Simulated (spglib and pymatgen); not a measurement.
Zr6FeTe2 in P-62m

Space group P-62m (No. 189); a = b = 7.8144 Å, c = 3.6273 Å, α = β = 90.00°, γ = 120.00°

```
atom  site  symmetry       x       y       z
----  ----  --------  ------  ------  ------
Zr      3g       m2m  0.7583  0.7583  0.5000
Zr      3f       m2m  0.0000  0.5962  0.0000
Fe      1a      -62m  0.0000  0.0000  0.0000
Te      2d      -6..  0.3333  0.6667  0.5000
```

Q: Expand the sites to the full conventional cell.

A: 9 atoms, in fractional coordinates:

| atom | x | y | z |
|---|---|---|---|
| Zr | 0.0000 | 0.2417 | 0.5000 |
| Zr | 0.2417 | 0.0000 | 0.5000 |
| Zr | 0.7583 | 0.7583 | 0.5000 |
| Zr | 0.0000 | 0.5962 | 0.0000 |
| Zr | 0.4038 | 0.4038 | 0.0000 |
| Zr | 0.5962 | 0.0000 | 0.0000 |
| Fe | 0.0000 | 0.0000 | 0.0000 |
| Te | 0.3333 | 0.6667 | 0.5000 |
| Te | 0.6667 | 0.3333 | 0.5000 |

Coordinates from mp-9381 of the Materials Project (computed, not measured). Analysis: spglib and pymatgen, 0.01 Å.
